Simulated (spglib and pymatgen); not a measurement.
SrCaSi4: tetragonal, a = 4.3621 Å, b = 4.3621 Å, c = 13.6486 Å, α = 90.00°, β = 90.00°, γ = 90.00°.

### Question
Give the spacings of the planes (0 2 -1) and (001) and the angle between them.

### Answer
d(0 2 -1) = 2.154 Å, d(001) = 13.649 Å, angle between normals 99.1°; both lie in the zone [100].

### Question
Give the spacings of the planes (-1 3 1) and (302) and the angle between them.

### Answer
d(-1 3 1) = 1.372 Å, d(302) = 1.422 Å, angle between normals 106.7°; both lie in the zone [6 5 -9].

### Question
Compute d for (302) and (3 1 -1) and their interplanar angle.

### Answer
d(302) = 1.422 Å, d(3 1 -1) = 1.372 Å, angle between normals 25.6°; both lie in the zone [-2 9 3].

Structure: Materials Project mp-1218327, relaxed with DFT. (spglib and pymatgen; tolerance 0.01 Å.)
